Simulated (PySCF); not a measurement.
Gas-phase reaction: 2 AlH3.NH3 + 2 AlCl2 + Cl2 ⇌ 2 AlCl3.NH3 + Al2H6

Method: PySCF energies plus ideal-gas RRHO corrections (1 bar). † marks an energy on the PBE0/def2-TZVP geometry and frequencies; other levels use their own. MP2 and CCSD(T) freeze the core. 6-31G* has spherical d functions here. Open shells (unrestricted): AlCl2 (multiplicity 2); the rest are closed-shell singlets. B3LYP is the form with VWN-RPA correlation. Adducts (AlH3.NH3, AlCl3.NH3) have no counterpoise correction, and HF, PBE, BLYP, B3LYP and PBE0 lack dispersion. AlH3.NH3, Al2H6: computed as isolated molecules; such fragments, hydroxides, amides, oligomers or adducts are transient or little studied in the gas. MP2 isn't extrapolated to the basis-set limit; its ΔH°(298 K) is -980.5 kJ in def2-SVP and -972.3 kJ in def2-TZVPP. CCSD(T) isn't extrapolated to the basis-set limit. The harmonic model lacks anharmonicity and excited electronic states, which grow with temperature; levels with a mode under 35 cm⁻¹ are left out. Soft modes under 120 cm⁻¹ make the harmonic entropy rough for AlCl3.NH3.

```csv
level,"ΔE electronic, kJ","ΔH°(298 K), kJ","ΔS°(298 K), J/K","ΔG°(1800 K), kJ"
B3LYP/6-31G*,-909,-891,-317,-356
CCSD(T)/def2-SVP†,-974,-957,-323,-412
HF/def2-TZVP†,-881,-864,-323,-319
MP2/def2-SVP†,-998,-980,-323,-435
PBE/def2-SVP,-927,-911,-327,-360
PBE0/def2-TZVP,-926,-909,-323,-363
r2SCAN/def2-TZVP†,-952,-934,-323,-389
LDA/def2-TZVP†,-968,-951,-323,-405
```
ΔH° is lowest at MP2/def2-SVP† and highest at HF/def2-TZVP†. No reference value is set beside these.
